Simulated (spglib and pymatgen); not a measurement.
Simulated powder pattern, Cu Kα, λ = 1.54184 Å (kinematic, ideal powder, no thermal factors, no anomalous dispersion; the 14 strongest lines at most, above 1 %, up to 2θ = 90°):

| 2θ (°) | I/Imax (%) |
|---|---|
| 10.99 | 15 |
| 19.10 | 11 |
| 29.36 | 12 |
| 29.93 | 7.2 |
| 37.52 | 100 |
| 40.85 | 12 |
| 45.06 | 11 |
| 46.63 | 22 |
| 46.92 | 25 |
| 49.36 | 13 |
| 52.08 | 18 |
| 70.25 | 8.9 |
| 72.47 | 13 |
| 80.42 | 10 |

To which candidate does the pattern belong?
A. La(P3Ru)4, Im-3 (No. 204), a = b = c = 8.0797 Å, α = β = γ = 90.00°
B. Nd(P3Ru)4, Im-3 (No. 204), a = b = c = 8.0659 Å, α = β = γ = 90.00°
C. Sc4Ge6Ru7, Im-3m (No. 229), a = b = c = 8.1623 Å, α = β = γ = 90.00°
D. Sc2P7Ru12, P-6 (No. 174), a = b = 9.2923 Å, c = 3.8953 Å, α = β = 90.00°, γ = 120.00°

D, Sc2P7Ru12, P-6 (No. 174), a = b = 9.2923 Å, c = 3.8953 Å, α = β = 90.00°, γ = 120.00°

Other candidates: Nd(P3Ru)4, DFT-relaxed, Materials Project mp-1189367; Sc4Ge6Ru7, DFT-relaxed, Materials Project mp-1188796; La(P3Ru)4, DFT-relaxed, Materials Project mp-15727.

Structure: Materials Project mp-17042, relaxed with DFT. Worked out with spglib and pymatgen to 0.01 Å.
